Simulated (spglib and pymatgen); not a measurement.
The cell below is in an arbitrary setting: basis, origin, orientation and order of atoms are not standard.

```xyz
28
Lattice="-4.3660 4.3660 6.3126 0.0000 8.7319 0.0000 -4.3660 4.3660 -6.3126" Properties=species:S:1:pos:R:3 pbc="T T T"
Ba    -0.5992     6.1320    -0.5032
Ba    -4.9652    10.4980    -0.5032
Cu    -4.0169     7.0803     4.8494
Cu    -8.3829     9.5497     0.4568
Cu    -4.0169     7.0803     0.4568
Cu    -5.4554    12.2758     2.6531
Cu    -4.9652     6.1320    -3.6595
Cu    -3.1874    10.9882     2.6531
Cu    -5.9135    13.9157     0.4568
Cu    -1.5475     9.5497    -1.4632
Cu    -3.1874    10.0078    -3.6595
Cu    -6.7430    10.0078     2.6531
Cu    -4.0169     5.1838    -1.4632
Cu    -5.4554     8.7202    -3.6595
Cu    -4.9652     6.1320     2.6531
Cu    -1.5475     2.7144     0.4568
Cu    -2.3771     6.6223     2.6531
Cu    -4.4750    12.2758    -3.6595
Cu    -5.9135     7.0803    -1.4632
Cu    -4.4750     8.7202     2.6531
Sn    -2.2036     8.8936     1.0822
Sn    -2.2036     3.3705    -2.0885
Sn    -3.3608     7.7365    -2.0885
Sn    -6.5696     7.7365     1.0822
Sn    -6.5696    13.2596    -2.0885
Sn    -7.7268    12.1024     1.0822
Sn    -3.3608     4.5276     4.2241
Sn    -3.3608     4.5276     1.0822
```

Task: Determine the space group and list the independent atoms.

Result: Tetragonal, point group 4/mmm, Pearson symbol tI56; the primitive cell holds 28 atoms. Sites, in one of the equivalent choices of origin:

Space group I4/mcm (No. 140); a = 8.732 Å, b = 8.732 Å, c = 12.625 Å, α = 90.00°, β = 90.00°, γ = 90.00°

```tsv
atom	site	symmetry	x	y	z
Ba	4a	422	0.0000	0.0000	0.2500
Cu	16l	..m	0.3914	0.1086	0.1740
Cu	16k	m..	0.2036	0.0561	0.0000
Cu	4d	m.mm	0.0000	0.5000	0.0000
Sn	16l	..m	0.1837	0.3163	0.1244
```

Structure: Materials Project mp-1192715, relaxed with DFT. By spglib and pymatgen, symprec 0.01 Å.
